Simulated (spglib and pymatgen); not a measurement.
Space group P-62m (No. 189); a = 7.396 Å, b = 7.396 Å, c = 3.965 Å, α = 90.00°, β = 90.00°, γ = 120.00°

```
atom  site  symmetry       x       y       z
----  ----  --------  ------  ------  ------
Nd      3f       m2m  0.0000  0.5918  0.0000
Zn      3g       m2m  0.7582  0.7582  0.5000
Pd      1a      -62m  0.0000  0.0000  0.0000
Pd      2d      -6..  0.3333  0.6667  0.5000
```

Task: Decompose the zone-centre vibrations into irreducible representations and say which are IR or Raman active.

Result: Point group -6m2, 9 atoms in the primitive cell, 27 modes. Γ = 2A1' + 2A2' + 7E' + A1'' + 4A2'' + 2E''. Acoustic: E' + A2''. IR active: 6E' + 3A2''. Raman active: 2A1' + 6E' + 2E''. Silent: 2A2' + A1''. (Labels as in phonopy's character tables, standard setting.)

The structure is the DFT-relaxed one (GGA, GGA+U or r2SCAN) of Materials Project entry mp-1087517. Worked out with spglib and pymatgen to 0.01 Å.
